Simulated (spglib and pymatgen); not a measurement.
Simulated powder pattern, Cu Kα, λ = 1.54184 Å (kinematic, ideal powder, no thermal factors, no anomalous dispersion; the 14 strongest lines at most, above 1 %, up to 2θ = 90°):

```csv
2θ (°),I/Imax (%)
17.50,9.0
18.24,9.9
19.71,22
21.85,10
23.71,52
26.16,100
27.53,66
32.83,12
40.14,12
41.07,13
43.34,8.7
48.55,11
51.10,9.2
61.74,9.3
```

To which candidate does the pattern belong?
A. CaPH4O6, C2/c (No. 15), a = 6.5110 Å, b = 15.0432 Å, c = 5.8214 Å, α = γ = 90.00°, β = 115.58°
B. Zn2PHO5, P-1 (No. 2), a = 5.6113 Å, b = 5.7576 Å, c = 6.5862 Å, α = 77.93°, β = 77.67°, γ = 87.34°
C. NdP3H6O12, P-6 (No. 174), a = b = 6.7965 Å, c = 6.0891 Å, α = β = 90.00°, γ = 120.00°
D. CaP2H2O7, C2/c (No. 15), a = 7.4947 Å, b = 8.1359 Å, c = 9.9019 Å, α = γ = 90.00°, β = 100.72°

D, CaP2H2O7, C2/c (No. 15), a = 7.4947 Å, b = 8.1359 Å, c = 9.9019 Å, α = γ = 90.00°, β = 100.72°

Other candidates: Zn2PHO5, DFT-relaxed, Materials Project mp-722516; NdP3H6O12, DFT-relaxed, Materials Project mp-1191473; CaPH4O6, DFT-relaxed, Materials Project mp-632758.

Structure: Materials Project mp-643898, relaxed with DFT. By spglib and pymatgen, symprec 0.01 Å.
